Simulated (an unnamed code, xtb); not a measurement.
Reaction (SMILES): CCN(CC)B(O)O → COB(OC)N(C)C [N-dimethoxyboranyl-N-methylmethanamine]
Structures are relaxed separately at B3LYP-D3(BJ)/def2-TZVP in the unnamed code, one conformer each, not searched for the lowest. Frequencies are from the unnamed code.

Quantity: isomerisation energy (enthalpy at 298 K, with B3LYP-D3(BJ) rigid-rotor harmonic-oscillator terms), in kcal/mol. Correlated levels leave the core frozen unless marked. Spin-orbit coupling is left out. No relativistic terms. CBS marks a two-point X^-3 extrapolation of the correlation energy; Hartree-Fock from the larger set. [CCSD(T)-MP2]/basis is that difference in the basis named.

```csv
level,program,isomerisation energy (kcal/mol)
GFN1-xTB,xtb,?
BLYP-D4/def2-TZVPD,unnamed code + dftd4,23.3
r2SCAN-D3(BJ)/def2-TZVPD,unnamed code + dftd3,?
HSE06/def2-TZVPD,unnamed code,27.1
LC-wPBE-D3(BJ)/def2-TZVPD,unnamed code + dftd3,?
B2GP-PLYP-D3(BJ)/def2-TZVPD,unnamed code + dftd3,?
RPA@PBE/cc-pVTZ,unnamed code,25.7
CCSD/cc-pwCVTZ,unnamed code,27.8
"RI-MP2/CBS(cc-pVTZ,cc-pVQZ)+[CCSD(T)-MP2]/cc-pVTZ",unnamed code,29.3
```

Question: Complete the blanks.

Answer: 
- GFN1-xTB, isomerisation energy (kcal/mol): 12.7
- r2SCAN-D3(BJ)/def2-TZVPD, isomerisation energy (kcal/mol): 26.9
- LC-wPBE-D3(BJ)/def2-TZVPD, isomerisation energy (kcal/mol): 28.0
- B2GP-PLYP-D3(BJ)/def2-TZVPD, isomerisation energy (kcal/mol): 26.7
